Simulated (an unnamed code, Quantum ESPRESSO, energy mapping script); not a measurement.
# VBr2O: energy mapping under LDA+U (3.52 eV), QE, GBRV, part 2 of 2

Aim: the exchange couplings of VBr2O from the energies of a few collinear orders, and the ordering temperature that they give.

LDA with U = 3.52 eV on V d, ortho-atomic projectors; plane waves, U on orthogonalised atomic orbitals unless named otherwise, collinear spin, no spin–orbit coupling.

So far. Step 3 (Compensated +− start in cell A (8 atoms)): The run ends antiferromagnetic, 12.13 meV a magnetic atom above the parallel order of its cell, a difference that unlike orbital or electronic states can set, not exchange alone. Step 4 (Order 3: parallel, cell B of 8 atoms): The run ends ferromagnetic. For each magnetic atom its energy differs from the parallel run of the first cell by -0.52 meV, an error that one common reference would have brought in.

### 5. Run 4 (compensated +−; cell B, 8 atoms)

Level of this step: LDA with U = 3.52 eV on V d, ortho-atomic projectors, GBRV potentials (Quantum ESPRESSO).

This order reverses 0 of the 2 neighbours at 3.60 Å, 2 of the 2 neighbours at 3.67 Å and 4 of the 4 neighbours at 5.14 Å, counted for an average magnetic atom.

The input, pw.in:

```
&control
  calculation = 'scf'
  prefix = 'pw'
  outdir = './tmp/'
  pseudo_dir = './pseudo/'
  verbosity = 'low'
/
&system
  ibrav = 0
  nat = 8
  ntyp = 4
  ecutwfc = 45
  ecutrho = 360
  nbnd = 46
  occupations = 'smearing'
  smearing = 'fd'
  degauss = 0.00367493
  nspin = 2
  starting_magnetization(1) = 0.1538
  starting_magnetization(2) = -0.1538
/
&electrons
  conv_thr = 2.0e-08
  electron_maxstep = 120
  mixing_beta = 0.3
  mixing_mode = 'plain'
/
ATOMIC_SPECIES
  V1 50.9415 V.upf
  V2 50.9415 V.upf
  Br 79.9040 Br.upf
  O 15.9990 O.upf
CELL_PARAMETERS angstrom
  -3.60393272 0.00000000 0.00000000
  1.73639396 -1.86188095 6.57120626
  0.00194192 7.33444038 0.00000000
ATOMIC_POSITIONS crystal
  V1 0.00000000 0.00000000 0.00000000
  V2 0.00000000 0.00000000 0.50000000
  Br 0.13002258 0.26932662 0.31832140
  Br 0.13002258 0.26932662 0.81832140
  Br 0.86997742 0.73067338 0.68167860
  Br 0.86997742 0.73067338 0.18167860
  O 0.50000000 0.00000000 0.00000000
  O 0.50000000 0.00000000 0.50000000
K_POINTS automatic
  6 3 3 0 0 0
HUBBARD {ortho-atomic}
U V1-3d 3.52
U V2-3d 3.52
```

Command:

```
$ OMP_NUM_THREADS=1 mpirun -n 4 pw.x -nk 4 -in pw.in > pw.out
```

Log:

```text
[banner, memory and clock lines left out]
Program PWSCF v.7.5 starts
[...]
unit-cell volume          =    1172.1558 (a.u.)^3
     number of atoms/cell      =            8
[...]
number of electrons       =        66.00
     number of Kohn-Sham states=           46
     kinetic-energy cutoff     =      45.0000  Ry
     charge density cutoff     =     360.0000  Ry
[...]
The total energy is F=E-TS. E is the sum of the following terms:
     one-electron contribution =    -346.43268720 Ry
     hartree contribution      =     194.11273805 Ry
     xc contribution           =    -156.09747025 Ry
     ewald contribution        =    -233.02903830 Ry
     Hubbard energy            =       0.43586014 Ry
     total magnetization       =     0.00 Bohr mag/cell
     absolute magnetization    =     3.07 Bohr mag/cell
     convergence has been achieved in  16 iterations
[key lines of the parts left out:]
!    total energy              =    -541.01060539 Ry
the Fermi energy is     4.4772 ev
```

The run ends antiferromagnetic, 2.21 meV a magnetic atom above the parallel order of its cell, a difference that unlike orbital or electronic states can set, not exchange alone.

### 6. Run 5 (parallel; cell C, 8 atoms)

The parallel order again, as the reference for this cell.

The cell differs from that of the last finished run.

The input, pw.in:

```
&control
  calculation = 'scf'
  prefix = 'pw'
  outdir = './tmp/'
  pseudo_dir = './pseudo/'
  verbosity = 'low'
/
&system
  ibrav = 0
  nat = 8
  ntyp = 3
  ecutwfc = 45
  ecutrho = 360
  nbnd = 48
  occupations = 'smearing'
  smearing = 'fd'
  degauss = 0.00367493
  nspin = 2
  starting_magnetization(1) = 0.1538
/
&electrons
  conv_thr = 2.0e-08
  electron_maxstep = 120
  mixing_beta = 0.3
  mixing_mode = 'plain'
/
ATOMIC_SPECIES
  V 50.9415 V.upf
  Br 79.9040 Br.upf
  O 15.9990 O.upf
CELL_PARAMETERS angstrom
  0.00097096 3.66722019 0.00000000
  1.86656780 -1.80533924 -6.57120626
  -7.20786545 0.00000000 0.00000000
ATOMIC_POSITIONS crystal
  V 0.00000000 0.00000000 0.50000000
  V 0.00000000 0.00000000 0.00000000
  Br 0.36731617 0.73067338 0.93034798
  Br 0.36731617 0.73067338 0.43034798
  Br 0.63268383 0.26932662 0.06965202
  Br 0.63268383 0.26932662 0.56965202
  O 0.00000000 0.00000000 0.25000000
  O 0.00000000 0.00000000 0.75000000
K_POINTS automatic
  6 3 3 0 0 0
HUBBARD {ortho-atomic}
U V-3d 3.52
```

Log:

```text
[banner, memory and clock lines left out]
Program PWSCF v.7.5 starts
[...]
unit-cell volume          =    1172.1558 (a.u.)^3
     number of atoms/cell      =            8
[...]
number of electrons       =        66.00
     number of Kohn-Sham states=           48
     kinetic-energy cutoff     =      45.0000  Ry
     charge density cutoff     =     360.0000  Ry
[...]
The total energy is F=E-TS. E is the sum of the following terms:
     one-electron contribution =    -346.45867074 Ry
     hartree contribution      =     194.14396876 Ry
     xc contribution           =    -156.10229223 Ry
     ewald contribution        =    -233.02903833 Ry
     Hubbard energy            =       0.43516958 Ry
     total magnetization       =     2.00 Bohr mag/cell
     absolute magnetization    =     3.28 Bohr mag/cell
     convergence has been achieved in  18 iterations
[key lines of the parts left out:]
!    total energy              =    -541.01099194 Ry
the Fermi energy is     4.3113 ev
```

The run ends ferromagnetic. For each magnetic atom its energy differs from the parallel run of the first cell by -0.52 meV, an error that one common reference would have brought in.

### 7. Run 6 (compensated +−; cell C, 8 atoms)

This order reverses 2 of the 2 neighbours at 3.60 Å, 0 of the 2 neighbours at 3.67 Å and 4 of the 4 neighbours at 5.14 Å, counted for an average magnetic atom.

Changes to pw.in since step 6:

```diff
@@ -10,6 +10,6 @@
   nat = 8
-  ntyp = 3
+  ntyp = 4
   ecutwfc = 45
   ecutrho = 360
-  nbnd = 48
+  nbnd = 46
   occupations = 'smearing'
@@ -19,2 +19,3 @@
   starting_magnetization(1) = 0.1538
+  starting_magnetization(2) = -0.1538
 /
@@ -27,3 +28,4 @@
 ATOMIC_SPECIES
-  V 50.9415 V.upf
+  V1 50.9415 V.upf
+  V2 50.9415 V.upf
   Br 79.9040 Br.upf
@@ -35,4 +37,4 @@
 ATOMIC_POSITIONS crystal
-  V 0.00000000 0.00000000 0.50000000
-  V 0.00000000 0.00000000 0.00000000
+  V1 0.00000000 0.00000000 0.50000000
+  V2 0.00000000 0.00000000 0.00000000
   Br 0.36731617 0.73067338 0.93034798
@@ -46,2 +48,3 @@
 HUBBARD {ortho-atomic}
-U V-3d 3.52
+U V1-3d 3.52
+U V2-3d 3.52
```

Log:

```text
[banner, memory and clock lines left out]
Program PWSCF v.7.5 starts
[...]
unit-cell volume          =    1172.1558 (a.u.)^3
     number of atoms/cell      =            8
[...]
number of electrons       =        66.00
     number of Kohn-Sham states=           46
     kinetic-energy cutoff     =      45.0000  Ry
     charge density cutoff     =     360.0000  Ry
[...]
The total energy is F=E-TS. E is the sum of the following terms:
     one-electron contribution =    -346.39214151 Ry
     hartree contribution      =     194.06534370 Ry
     xc contribution           =    -156.08962897 Ry
     ewald contribution        =    -233.02903833 Ry
     Hubbard energy            =       0.43624501 Ry
     total magnetization       =    -0.00 Bohr mag/cell
     absolute magnetization    =     2.65 Bohr mag/cell
     convergence has been achieved in  14 iterations
[key lines of the parts left out:]
!    total energy              =    -541.00922228 Ry
the Fermi energy is     4.5554 ev
```

The run ends antiferromagnetic, 11.61 meV a magnetic atom above the parallel order of its cell, a difference that unlike orbital or electronic states can set, not exchange alone.

### 8. Order 7: parallel, cell D of 8 atoms

A new cell needs its own zero of energy.

This run holds the same structure in another cell (a 3.667 → 3.604 Å, b 7.066 → 3.667 Å, c 7.208 → 13.143 Å, α 105.3 → 89.8°, β 90.0 → 89.4°, γ 104.8 → 90.0°).

The input, pw.in:

```
&control
  calculation = 'scf'
  prefix = 'pw'
  outdir = './tmp/'
  pseudo_dir = './pseudo/'
  verbosity = 'low'
/
&system
  ibrav = 0
  nat = 8
  ntyp = 3
  ecutwfc = 45
  ecutrho = 360
  nbnd = 48
  occupations = 'smearing'
  smearing = 'fd'
  degauss = 0.00367493
  nspin = 2
  starting_magnetization(1) = 0.1538
/
&electrons
  conv_thr = 2.0e-08
  electron_maxstep = 120
  mixing_beta = 0.3
  mixing_mode = 'plain'
/
ATOMIC_SPECIES
  V 50.9415 V.upf
  Br 79.9040 Br.upf
  O 15.9990 O.upf
CELL_PARAMETERS angstrom
  -3.60393272 0.00000000 0.00000000
  -0.00097096 -3.66722019 0.00000000
  -0.13017384 -0.05654172 13.14241251
ATOMIC_POSITIONS crystal
  V 0.50000000 0.50000000 0.50000000
  V 0.00000000 0.00000000 0.00000000
  Br 0.49535927 0.99802052 0.63466331
  Br 0.99535927 0.49802052 0.13466331
  Br 0.00464073 0.50197948 0.86533669
  Br 0.50464073 0.00197948 0.36533669
  O 0.00000000 0.50000000 0.50000000
  O 0.50000000 0.00000000 0.00000000
K_POINTS automatic
  6 6 2 0 0 0
HUBBARD {ortho-atomic}
U V-3d 3.52
```

Log:

```text
[banner, memory and clock lines left out]
Program PWSCF v.7.5 starts
[...]
unit-cell volume          =    1172.1558 (a.u.)^3
     number of atoms/cell      =            8
[...]
number of electrons       =        66.00
     number of Kohn-Sham states=           48
     kinetic-energy cutoff     =      45.0000  Ry
     charge density cutoff     =     360.0000  Ry
[...]
The total energy is F=E-TS. E is the sum of the following terms:
     one-electron contribution =    -346.45806606 Ry
     hartree contribution      =     194.14329316 Ry
     xc contribution           =    -156.10223540 Ry
     ewald contribution        =    -233.02903846 Ry
     Hubbard energy            =       0.43517029 Ry
     total magnetization       =     2.00 Bohr mag/cell
     absolute magnetization    =     3.28 Bohr mag/cell
     convergence has been achieved in  17 iterations
[key lines of the parts left out:]
!    total energy              =    -541.01100406 Ry
the Fermi energy is     4.3106 ev
```

The run ends ferromagnetic. For each magnetic atom its energy differs from the parallel run of the first cell by -0.61 meV, an error that one common reference would have brought in.

### 9. Run 8 (compensated +−; cell D, 8 atoms)

This order reverses 0 of the 2 neighbours at 3.60 Å, 0 of the 2 neighbours at 3.67 Å and 0 of the 4 neighbours at 5.14 Å, counted for an average magnetic atom.

Changes to pw.in since step 8:

```diff
@@ -10,6 +10,6 @@
   nat = 8
-  ntyp = 3
+  ntyp = 4
   ecutwfc = 45
   ecutrho = 360
-  nbnd = 48
+  nbnd = 46
   occupations = 'smearing'
@@ -19,2 +19,3 @@
   starting_magnetization(1) = 0.1538
+  starting_magnetization(2) = -0.1538
 /
@@ -27,3 +28,4 @@
 ATOMIC_SPECIES
-  V 50.9415 V.upf
+  V1 50.9415 V.upf
+  V2 50.9415 V.upf
   Br 79.9040 Br.upf
@@ -35,4 +37,4 @@
 ATOMIC_POSITIONS crystal
-  V 0.50000000 0.50000000 0.50000000
-  V 0.00000000 0.00000000 0.00000000
+  V1 0.50000000 0.50000000 0.50000000
+  V2 0.00000000 0.00000000 0.00000000
   Br 0.49535927 0.99802052 0.63466331
@@ -46,2 +48,3 @@
 HUBBARD {ortho-atomic}
-U V-3d 3.52
+U V1-3d 3.52
+U V2-3d 3.52
```

Log:

```text
[banner, memory and clock lines left out]
Program PWSCF v.7.5 starts
[...]
unit-cell volume          =    1172.1558 (a.u.)^3
     number of atoms/cell      =            8
[...]
number of electrons       =        66.00
     number of Kohn-Sham states=           46
     kinetic-energy cutoff     =      45.0000  Ry
     charge density cutoff     =     360.0000  Ry
[...]
The total energy is F=E-TS. E is the sum of the following terms:
     one-electron contribution =    -346.45862220 Ry
     hartree contribution      =     194.14408034 Ry
     xc contribution           =    -156.10239849 Ry
     ewald contribution        =    -233.02903846 Ry
     Hubbard energy            =       0.43511474 Ry
     total magnetization       =     0.00 Bohr mag/cell
     absolute magnetization    =     3.28 Bohr mag/cell
     convergence has been achieved in  17 iterations
[key lines of the parts left out:]
!    total energy              =    -541.01099086 Ry
the Fermi energy is     4.3096 ev
```

The run ends antiferromagnetic, 0.09 meV a magnetic atom above the parallel order of its cell, a difference that unlike orbital or electronic states can set, not exchange alone.

### 10. Mapping onto a Heisenberg model

Each energy difference is a sum of couplings weighted by the pairs that the order reverses. A few near shells are fitted to the differences by least squares. Energies are those extrapolated to zero occupation width, not the free energies F.

The orders that converged (zero: parallel moments in the same cell):

| order | atoms | energy (meV a magnetic atom) | moments (μB) | moments kept as typed | opposed neighbours at 3.60, 3.67, 5.14 Å |
| --- | --- | --- | --- | --- | --- |
| parallel in cell A | 8 | 0.00 | 0.90 | yes | 0, 0, 0 |
| compensated +− in cell A | 8 | 12.13 | 0.84 | yes | 2, 2, 0 |
| parallel in cell B | 8 | 0.00 | 0.91 | yes | 0, 0, 0 |
| compensated +− in cell B | 8 | 2.21 | 0.89 | yes | 0, 2, 4 |
| parallel in cell C | 8 | 0.00 | 0.91 | yes | 0, 0, 0 |
| compensated +− in cell C | 8 | 11.61 | 0.85 | yes | 2, 0, 4 |
| parallel in cell D | 8 | 0.00 | 0.91 | yes | 0, 0, 0 |
| compensated +− in cell D | 8 | 0.09 | 0.91 | yes | 0, 0, 0 |

Couplings from the energies, with E = −Σ J e·e over ordered pairs:

| pair | distance (Å) | neighbours | J (meV) |
| --- | --- | --- | --- |
| V–V | 3.60 | 2 | 2.69 |
| V–V | 3.67 | 2 | 0.342 |
| V–V | 5.14 | 4 | 0.106 |

### 11. What came out

* couplings: not to be trusted

In words: The warning signs here (open shells started apart) can come from unlike orbital states, and these open shells were not started from one set of occupation matrices, so the fitted couplings are not taken as the crystal's.

9 further runs of the session are left out of this account and of its counts and ranges: runs hit by known faults of a program or its files, repeats, responses too ill-conditioned to give a U, cells squeezed past sense, harmless faults, or fits whose shells could not be counted again from the structure.

[Logs and program files are shortened in this print: banners, set-up blocks, solver, clock and traceback lines can be left out without a mark of their own.]

[Logs are printed without paths, hosts, clocks, repeated set-up lines and the standing remarks that a program may print on its own settings, such as how far it seeks lower states.]

[Hosts, paths, dates, database ids (printed as entryN), source tags and the programs' standing remarks are cut or masked in the printed files.]

[Where a cell is said to come from a database of computed structures, the database is the Materials Project.]
